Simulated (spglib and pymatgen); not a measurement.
Space group Pbam (No. 55); a = 12.1161 Å, b = 14.1092 Å, c = 4.4834 Å, α = β = γ = 90.00°

| atom | site | symmetry | x | y | z |
|---|---|---|---|---|---|
| Ca | 4h | ..m | 0.4073 | 0.2478 | 0.5000 |
| Ca | 4h | ..m | 0.1742 | 0.0129 | 0.5000 |
| Ca | 2d | ..2/m | 0.0000 | 0.5000 | 0.5000 |
| Al | 4g | ..m | 0.1684 | 0.2112 | 0.0000 |
| Sb | 4g | ..m | 0.3428 | 0.0941 | 0.0000 |
| Sb | 4h | ..m | 0.1605 | 0.3205 | 0.5000 |
| Sb | 4g | ..m | 0.4762 | 0.4005 | 0.0000 |

Generate every atomic position in the conventional cell.

26 atoms, in fractional coordinates:

| atom | x | y | z |
|---|---|---|---|
| Ca | 0.0927 | 0.7478 | 0.5000 |
| Ca | 0.4073 | 0.2478 | 0.5000 |
| Ca | 0.5927 | 0.7522 | 0.5000 |
| Ca | 0.9073 | 0.2522 | 0.5000 |
| Ca | 0.1742 | 0.0129 | 0.5000 |
| Ca | 0.3258 | 0.5129 | 0.5000 |
| Ca | 0.6742 | 0.4871 | 0.5000 |
| Ca | 0.8258 | 0.9871 | 0.5000 |
| Ca | 0.0000 | 0.5000 | 0.5000 |
| Ca | 0.5000 | 0.0000 | 0.5000 |
| Al | 0.1684 | 0.2112 | 0.0000 |
| Al | 0.3316 | 0.7112 | 0.0000 |
| Al | 0.6684 | 0.2888 | 0.0000 |
| Al | 0.8316 | 0.7888 | 0.0000 |
| Sb | 0.1572 | 0.5941 | 0.0000 |
| Sb | 0.3428 | 0.0941 | 0.0000 |
| Sb | 0.6572 | 0.9059 | 0.0000 |
| Sb | 0.8428 | 0.4059 | 0.0000 |
| Sb | 0.1605 | 0.3205 | 0.5000 |
| Sb | 0.3395 | 0.8205 | 0.5000 |
| Sb | 0.6605 | 0.1795 | 0.5000 |
| Sb | 0.8395 | 0.6795 | 0.5000 |
| Sb | 0.0238 | 0.9005 | 0.0000 |
| Sb | 0.4762 | 0.4005 | 0.0000 |
| Sb | 0.5238 | 0.5995 | 0.0000 |
| Sb | 0.9762 | 0.0995 | 0.0000 |

The structure is the DFT-relaxed one (GGA, GGA+U or r2SCAN) of Materials Project entry mp-8439. By spglib and pymatgen, symprec 0.01 Å.
